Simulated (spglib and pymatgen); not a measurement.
Space group Pnnm (No. 58); a = 11.1824 Å, b = 11.9132 Å, c = 4.6361 Å, α = β = γ = 90.00°

```tsv
atom	site	symmetry	x	y	z
Li	4g	..m	0.1392	0.2152	0.5000
Sr	4g	..m	0.0498	0.6510	0.0000
Sr	4g	..m	0.3214	0.4271	0.0000
Ge	4g	..m	0.0323	0.1005	0.0000
Ge	4g	..m	0.2542	0.1368	0.0000
Ge	4g	..m	0.6101	0.0423	0.0000
```

Problem. Do the factor-group analysis of the Γ-point phonons.

Solution. Point group mmm, 24 atoms in the primitive cell, 72 modes. Γ = 12Ag + 12B1g + 6B2g + 6B3g + 6Au + 6B1u + 12B2u + 12B3u. Acoustic: B1u + B2u + B3u. IR active: 5B1u + 11B2u + 11B3u. Raman active: 12Ag + 12B1g + 6B2g + 6B3g. Silent: 6Au. (Labels as in phonopy's character tables, standard setting.)

Problem. Can this crystal be polar, piezoelectric or chiral, and how many independent tensor components has it?

Solution. 
| Property | Result |
|---|---|
| Point group | mmm |
| Centre of inversion | yes |
| Chiral (Sohncke) group | no |
| Spontaneous polarisation | forbidden |
| Dielectric tensor | 3 independent; non-zero ε11, ε22, ε33 |
| Piezoelectric tensor | all zero |
| Elastic tensor | 9 independent; non-zero C11, C12, C13, C22, C23, C33, C44, C55, C66 |

(Cartesian frame: a along x, b in the xy plane; Voigt indices.)

Structure: Materials Project mp-1191694, relaxed with DFT. Analysis: spglib and pymatgen, 0.01 Å.
